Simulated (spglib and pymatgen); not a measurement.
Space group Cmce (No. 64); a = 5.249 Å, b = 12.795 Å, c = 5.597 Å, α = β = γ = 90.00°

```
atom  site  symmetry       x       y       z
----  ----  --------  ------  ------  ------
Nd      8f       m..  0.0000  0.1388  0.4816
Cu      4a     2/m..  0.0000  0.0000  0.0000
O       8e       .2.  0.2500  0.4830  0.2500
O       8f       m..  0.0000  0.1868  0.0743
```

**Question.** Treat the ions as point charges Nd +3, Cu +2, O -2: what are the Madelung potentials and the lattice sum per formula unit?

**Answer.** Ewald energy -197.07 eV per Nd2CuO4 (-19014 kJ/mol). Potentials: Nd (8f) -28.58 V, Cu (4a) -27.14 V, O (8e) 21.67 V, O (8f) 20.43 V (zero of potential: the cell average). This is the point-charge term alone, without repulsion, polarisation or covalency.

Coordinates from mp-15742 of the Materials Project (computed, not measured). By spglib and pymatgen, symprec 0.01 Å.
